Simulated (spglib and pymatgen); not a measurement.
## PrZnNi in P-62m

Space group P-62m (No. 189); a = b = 7.180 Å, c = 3.866 Å, α = β = 90.00°, γ = 120.00°

```csv
atom,site,symmetry,x,y,z
Pr,3g,m2m,0.4151,0.4151,0.5000
Zn,3f,m2m,0.0000,0.2283,0.0000
Ni,1b,-62m,0.0000,0.0000,0.5000
Ni,2c,-6..,0.3333,0.6667,0.0000
```

The cell is strained by -2 % along [001]; perpendicular directions and fractional coordinates are kept.

Task: Which space group has the crystal after this change?

Result: Hexagonal, point group -6m2 (order 12, from 12), Pearson symbol hP9. (No energy is implied.) Sites in one of the equivalent settings:

Space group P-62m (No. 189); a = b = 7.180 Å, c = 3.789 Å, α = β = 90.00°, γ = 120.00°

```csv
atom,site,symmetry,x,y,z
Pr,3g,m2m,0.4151,0.4151,0.5000
Zn,3f,m2m,0.0000,0.2283,0.0000
Ni,1b,-62m,0.0000,0.0000,0.5000
Ni,2c,-6..,0.3333,0.6667,0.0000
```

The structure is the DFT-relaxed one (GGA, GGA+U or r2SCAN) of Materials Project entry mp-12703. Worked out with spglib and pymatgen to 0.01 Å.
